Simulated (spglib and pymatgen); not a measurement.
**MnHO2: a form to analyse**

```
CELL_PARAMETERS angstrom
     10.62339     0.00000     0.00000
      0.00000     2.89514     0.00000
      0.00000     0.00000     4.55707
ATOMIC_POSITIONS crystal
  Mn 0.63963 0.75000 0.94394
  Mn 0.36037 0.25000 0.05606
  Mn 0.86037 0.25000 0.44394
  Mn 0.13963 0.75000 0.55606
  H  0.89364 0.75000 0.89790
  H  0.10636 0.25000 0.10210
  H  0.60636 0.25000 0.39790
  H  0.39364 0.75000 0.60210
  O  0.81208 0.75000 0.19571
  O  0.18792 0.25000 0.80429
  O  0.68792 0.25000 0.69571
  O  0.31208 0.75000 0.30429
  O  0.92975 0.75000 0.69312
  O  0.07025 0.25000 0.30688
  O  0.57025 0.25000 0.19312
  O  0.42975 0.75000 0.80688
```

Problem. Convert this structure to an XYZ file.

Solution. 
```xyz
16
Lattice="10.6234 0.0000 0.0000 0.0000 2.8951 0.0000 0.0000 0.0000 4.5571" Properties=species:S:1:pos:R:3 pbc="T T T"
Mn     6.7950     2.1714     4.3016
Mn     3.8284     0.7238     0.2555
Mn     9.1400     0.7238     2.0231
Mn     1.4833     2.1714     2.5340
H      9.4935     2.1714     4.0918
H      1.1299     0.7238     0.4653
H      6.4416     0.7238     1.8133
H      4.1818     2.1714     2.7438
O      8.6270     2.1714     0.8919
O      1.9963     0.7238     3.6652
O      7.3080     0.7238     3.1704
O      3.3153     2.1714     1.3867
O      9.8771     2.1714     3.1586
O      0.7463     0.7238     1.3985
O      6.0580     0.7238     0.8801
O      4.5654     2.1714     3.6770
```

Structure: Materials Project mp-626270, relaxed with DFT. By spglib and pymatgen, symprec 0.01 Å.
